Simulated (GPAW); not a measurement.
Input and output of a self-consistent single point for HfO₂ (P4_2/nmc, 6 atoms in the cell) (GPAW).

Computed with PBEsol, GPAW PAW datasets PBEsol (made by gpaw-setup) (plane waves; GPAW).

```
HfO2
1.0
    3.53347     0.00000     0.00000
    0.00000     3.53347     0.00000
    0.00000     0.00000     5.13617
Hf O
2 4
Direct
  0.50000   0.50000   0.50000
  0.00000   0.00000   0.00000
  0.00000   0.50000   0.69721
  0.00000   0.50000   0.19721
  0.50000   0.00000   0.80279
  0.50000   0.00000   0.30279
```

Reference input (self-consistent single point, DFT PBE, plane waves, GPAW PAW datasets PBE (gpaw-data 1.0.1)): mode = pw; ecut = 900 eV; xc = PBE; kpts = 8 8 5; mesh shift (steps) = 0 0 0; occupations.name = fermi-dirac; occupations.width = 0.01 eV; nbands = -6; convergence.bands = -4; symmetry.symmorphic = false; symmetry.tolerance = 0.0005; maxiter = 100. This run's input differs from it in these lines:

```diff
@@ -17,3 +17,3 @@
 calc = GPAW(mode={'name': 'pw', 'ecut': 900},
-            xc='PBE',
+            xc='PBEsol',
             kpts={'size': (8, 8, 5), 'gamma': True},
```

Its files differ too (potentials: GPAW PAW datasets PBEsol (made by gpaw-setup)).

Output (repeated stretches shortened):

```
     iter     time        total  log10-change:
                         energy   eigst   dens
iter:   1 --:--:--   -66.240499   +0.51
iter:   2 --:--:--   -64.276218   -0.57  -0.90
iter:   3 --:--:--   -58.705496   +0.36  -0.95
iter:   4 --:--:--   -58.954363   -0.59  -1.34
iter:   5 --:--:--   -59.454865   -1.31  -1.41
iter:   6 --:--:--   -59.056039   -0.32  -1.49
iter:   7 --:--:--   -59.101614   -1.11  -2.00
iter:   8 --:--:--   -59.102799   -2.00  -1.89
iter:   9 --:--:--   -59.123133c  -2.49  -1.86
iter:  10 --:--:--   -59.032697   -2.23  -1.82
iter:  11 --:--:--   -59.184184   -2.03  -1.96
   [... lines left out ...]
iter:  17 --:--:--   -58.955021c  -4.13  -3.13
iter:  18 --:--:--   -58.956391c  -3.16  -3.13
iter:  19 --:--:--   -58.954503c  -3.41  -2.81
iter:  20 --:--:--   -58.954573c  -3.66  -3.42
iter:  21 --:--:--   -58.954636c  -4.52  -3.79
iter:  22 --:--:--   -58.954550c  -4.56  -3.40
iter:  23 --:--:--   -58.954723c  -3.94  -4.00c
iter:  24 --:--:--   -58.954545c  -4.47  -3.37
iter:  25 --:--:--   -58.954549c  -5.23  -4.62c
iter:  26 --:--:--   -58.954553c  -5.81  -4.44c
iter:  27 --:--:--   -58.954548c  -5.96  -4.14c
iter:  28 --:--:--   -58.954549c  -6.50  -4.86c
iter:  29 --:--:--   -58.954549c  -7.43c -5.02c
Converged after 29 iterations.

Dipole moment: (-0.000000, -0.000000, 0.000000) |e|*Ang

Energy contributions relative to reference atoms: (reference = -827660.618381)

Kinetic:        +65.223697
Potential:      -70.535246
External:        +0.000000
XC:             -54.283533
Entropy (-ST):   -0.000000
Local:           +0.640533
SIC:             +0.000000
--------------------------
Free energy:    -58.954549
Extrapolated:   -58.954549

Showing only first 2 kpts
 Kpt  Band  Eigenvalues  Occupancy
  0    22      7.66399    2.00000
  0    23      7.66399    2.00000
  0    24     12.46190    0.00000
  0    25     12.46388    0.00000

  1    22      7.69253    2.00000
  1    23      7.69253    2.00000
  1    24     12.58528    0.00000
  1    25     12.68761    0.00000

Fermi level: 8.72839

Gap: 4.719 eV
Transition (v -> c):
   [... lines left out ...]
Direct gap: 4.798 eV
   [... lines left out ...]
  0 Hf    0.00000    0.00000    0.00000
  1 Hf    0.00000    0.00000    0.00000
  2 O     0.00000    0.00000    0.33604
  3 O     0.00000    0.00000    0.33604
  4 O     0.00000    0.00000   -0.33604
  5 O     0.00000    0.00000   -0.33604

Stress tensor:
    -0.057474     0.000000    -0.000000
     0.000000    -0.057474     0.000000
    -0.000000     0.000000    -0.043648
Stress (GPa, Voigt): [-9.2083 -9.2083 -6.9931  0.     -0.      0.    ]
```

The run converged in 29 iterations. GPAW prints stress with tension positive. Against the reference run the largest force goes from 0.395 to 0.336 eV/Å and the gap on the mesh goes from 4.828 to 4.719 eV.

At such cutoffs GPAW's stress carries a finite-basis (Pulay) error, which enters relaxed cells too; its log prints stress with tension positive.

The starting cell comes from a database of computed structures (which also holds hypothetical and non-ambient phases and stackings), without a prior relaxation at this level. Its lattice was rescaled by a random factor within 2.5 % of one. Spin-orbit coupling is off.

Cost on one core of a shared machine: roughly 2 min.
